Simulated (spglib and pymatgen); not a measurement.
Simulated powder pattern, Fe Kα, λ = 1.93735 Å (kinematic, ideal powder, no thermal factors, no anomalous dispersion; the 14 strongest lines at most, above 1 %, up to 2θ = 90°):

| 2θ (°) | I/Imax (%) |
|---|---|
| 18.36 | 25 |
| 35.58 | 16 |
| 37.22 | 100 |
| 43.24 | 32 |
| 47.35 | 19 |
| 57.20 | 9.7 |
| 62.81 | 45 |
| 66.05 | 8.1 |
| 74.32 | 2.1 |
| 75.33 | 43 |
| 79.32 | 11 |
| 82.27 | 4.1 |

### Question
Which structure gives this pattern?
A) Ni2Hg2OF6, Fd-3m, origin choice 1 (No. 227), a = b = c = 10.5157 Å, α = β = γ = 90.00°
B) Ni2Hg2SF6, Fd-3m, origin choice 1 (No. 227), a = b = c = 10.8707 Å, α = β = γ = 90.00°
C) Zn2Hg2OF6, Fd-3m, origin choice 1 (No. 227), a = b = c = 10.6320 Å, α = β = γ = 90.00°

### Answer
A, Ni2Hg2OF6, Fd-3m, origin choice 1 (No. 227), a = b = c = 10.5157 Å, α = β = γ = 90.00°

Other candidates: Ni2Hg2SF6, DFT-relaxed, Materials Project mp-18626; Zn2Hg2OF6, DFT-relaxed, Materials Project mp-17972.

Coordinates from mp-504704 of the Materials Project (computed, not measured). By spglib and pymatgen, symprec 0.01 Å.
